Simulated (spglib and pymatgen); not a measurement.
```
CELL_PARAMETERS angstrom
      5.20416    -3.04124     0.00000
      5.20416     3.04124     0.00000
     -3.55430     0.00000     4.93889
ATOMIC_POSITIONS crystal
  Ba 0.75109 0.75109 0.24664
  Ba 0.24891 0.24891 0.75336
  Tb 0.50000 0.50000 0.50000
  W  0.00000 0.00000 0.00000
  O  0.23149 0.23149 0.26081
  O  0.76851 0.76851 0.73919
  O  0.77878 0.25536 0.77908
  O  0.22122 0.74464 0.22092
  O  0.74464 0.22122 0.22092
  O  0.25536 0.77878 0.77908
```

### Question
Compute the reciprocal basis b1, b2, b3 (a_i·b_j = 2π δ_ij).

### Answer
rows in 1/Å:
```
 0.6037  -1.0330   0.4344
 0.6037   1.0330   0.4344
 0.0000   0.0000   1.2722
```

Zone volume 1.587 Å⁻³.

### Question
How many irreducible k-points remain of a Γ-centred 9×9×9 mesh, with time reversal?

### Answer
205 of 729.

Coordinates from mp-1214561 of the Materials Project (computed, not measured). Analysis: spglib and pymatgen, 0.01 Å.
